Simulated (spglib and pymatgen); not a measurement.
GdAsS in Pnma

Space group Pnma (No. 62); a = 17.129 Å, b = 3.845 Å, c = 3.891 Å, α = 90.00°, β = 90.00°, γ = 90.00°

```tsv
atom	site	symmetry	x	y	z
Gd	4c	.m.	0.3540	0.2500	0.2636
As	4c	.m.	0.0014	0.7500	0.2874
S	4c	.m.	0.1867	0.2500	0.2609
```

All As atoms are moved by 0.15 Å along [110], the rest is kept.

**Question.** What space group results, and how do the sites split?

**Answer.** Monoclinic, point group m (order 2, from 8), Pearson symbol mP12. Geometry alone; nothing is said of energy. Sites in one of the equivalent settings:

Space group Pc (No. 7); a = 3.845 Å, b = 3.891 Å, c = 17.129 Å, α = β = γ = 90.00°

| atom | site | symmetry | x | y | z |
|---|---|---|---|---|---|
| Gd | 2a | 1 | 0.2500 | 0.0136 | 0.3540 |
| Gd | 2a | 1 | 0.7500 | 0.5136 | 0.1460 |
| As | 2a | 1 | 0.7585 | 0.0374 | 0.0099 |
| As | 2a | 1 | 0.2585 | 0.4626 | 0.0072 |
| S | 2a | 1 | 0.2500 | 0.0109 | 0.1867 |
| S | 2a | 1 | 0.7500 | 0.5109 | 0.3133 |

Structure: Materials Project mp-1101897, relaxed with DFT. (spglib and pymatgen; tolerance 0.01 Å.)
